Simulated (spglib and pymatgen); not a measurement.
Space group I4/m (No. 87); a = b = 6.9627 Å, c = 13.2207 Å, α = β = γ = 90.00°

| atom | site | symmetry | x | y | z |
|---|---|---|---|---|---|
| Ca | 4e | 4.. | 0.0000 | 0.0000 | 0.3024 |
| Al | 2a | 4/m.. | 0.0000 | 0.0000 | 0.0000 |
| H | 16i | 1 | 0.0972 | 0.3377 | 0.0614 |
| S | 4d | -4.. | 0.0000 | 0.5000 | 0.2500 |
| Cl | 2b | 4/m.. | 0.0000 | 0.0000 | 0.5000 |
| O | 16i | 1 | 0.3384 | 0.0634 | 0.3161 |
| O | 8h | m.. | 0.0438 | 0.2750 | 0.0000 |
| F | 4e | 4.. | 0.0000 | 0.0000 | 0.1342 |

**Question.** Which reflections appear in the electron diffraction pattern down [111]?

**Answer.** one of each Friedel pair, out to 0.52 1/Å (kinematic intensities, thin crystal, no double diffraction; above 0.5 % of the strongest):

```json
[
 {"hkl": "1 -1 0", "g (1/Å)": "0.203", "d (Å)": "4.923", "I (%)": "26"},
 {"hkl": "1 1 -2", "g (1/Å)": "0.253", "d (Å)": "3.949", "I (%)": "59"},
 {"hkl": "2 0 -2", "g (1/Å)": "0.325", "d (Å)": "3.080", "I (%)": "57"},
 {"hkl": "0 2 -2", "g (1/Å)": "0.325", "d (Å)": "3.080", "I (%)": "57"},
 {"hkl": "2 -1 -1", "g (1/Å)": "0.330", "d (Å)": "3.031", "I (%)": "5.1"},
 {"hkl": "1 -2 1", "g (1/Å)": "0.330", "d (Å)": "3.031", "I (%)": "61"},
 {"hkl": "2 1 -3", "g (1/Å)": "0.393", "d (Å)": "2.543", "I (%)": "2.5"},
 {"hkl": "1 2 -3", "g (1/Å)": "0.393", "d (Å)": "2.543", "I (%)": "39"},
 {"hkl": "2 -2 0", "g (1/Å)": "0.406", "d (Å)": "2.462", "I (%)": "100"},
 {"hkl": "3 -1 -2", "g (1/Å)": "0.479", "d (Å)": "2.089", "I (%)": "59"},
 {"hkl": "1 -3 2", "g (1/Å)": "0.479", "d (Å)": "2.089", "I (%)": "2.8"},
 {"hkl": "3 0 -3", "g (1/Å)": "0.487", "d (Å)": "2.054", "I (%)": "92"},
 {"hkl": "0 3 -3", "g (1/Å)": "0.487", "d (Å)": "2.054", "I (%)": "92"},
 {"hkl": "2 2 -4", "g (1/Å)": "0.507", "d (Å)": "1.974", "I (%)": "11"},
 {"hkl": "3 -2 -1", "g (1/Å)": "0.523", "d (Å)": "1.911", "I (%)": "11"}
]
```

Coordinates from mp-643446 of the Materials Project (computed, not measured). (spglib and pymatgen; tolerance 0.01 Å.)
